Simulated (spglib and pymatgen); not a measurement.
# KLiLuF$_{5}$ in P2₁/c

Space group P2₁/c (No. 14); a = 6.314 Å, b = 11.560 Å, c = 6.153 Å, α = γ = 90.00°, β = 114.05°

```
atom  site  symmetry       x       y       z
----  ----  --------  ------  ------  ------
K       4e         1  0.0524  0.6511  0.0375
Li      4e         1  0.4411  0.2550  0.0380
Lu      4e         1  0.3180  0.0024  0.1793
F       4e         1  0.2767  0.1921  0.2210
F       4e         1  0.3364  0.4698  0.0489
F       4e         1  0.0453  0.4925  0.3282
F       4e         1  0.5346  0.1040  0.0332
F       4e         1  0.7121  0.3278  0.2260
```

Q: List all atoms of the conventional cell.

A: 32 atoms, in fractional coordinates:

```csv
atom,x,y,z
K,0.0524,0.6511,0.0375
K,0.0524,0.8489,0.5375
K,0.9476,0.1511,0.4625
K,0.9476,0.3489,0.9625
Li,0.4411,0.2450,0.5380
Li,0.4411,0.2550,0.0380
Li,0.5589,0.7450,0.9620
Li,0.5589,0.7550,0.4620
Lu,0.3180,0.0024,0.1793
Lu,0.3180,0.4976,0.6793
Lu,0.6820,0.5024,0.3207
Lu,0.6820,0.9976,0.8207
F,0.2767,0.1921,0.2210
F,0.2767,0.3079,0.7210
F,0.7233,0.6921,0.2790
F,0.7233,0.8079,0.7790
F,0.3364,0.0302,0.5489
F,0.3364,0.4698,0.0489
F,0.6636,0.5302,0.9511
F,0.6636,0.9698,0.4511
F,0.0453,0.0075,0.8282
F,0.0453,0.4925,0.3282
F,0.9547,0.5075,0.6718
F,0.9547,0.9925,0.1718
F,0.4654,0.6040,0.4668
F,0.4654,0.8960,0.9668
F,0.5346,0.1040,0.0332
F,0.5346,0.3960,0.5332
F,0.2879,0.6722,0.7740
F,0.2879,0.8278,0.2740
F,0.7121,0.1722,0.7260
F,0.7121,0.3278,0.2260
```

The structure is the DFT-relaxed one (GGA, GGA+U or r2SCAN) of Materials Project entry mp-1211480. Worked out with spglib and pymatgen to 0.01 Å.
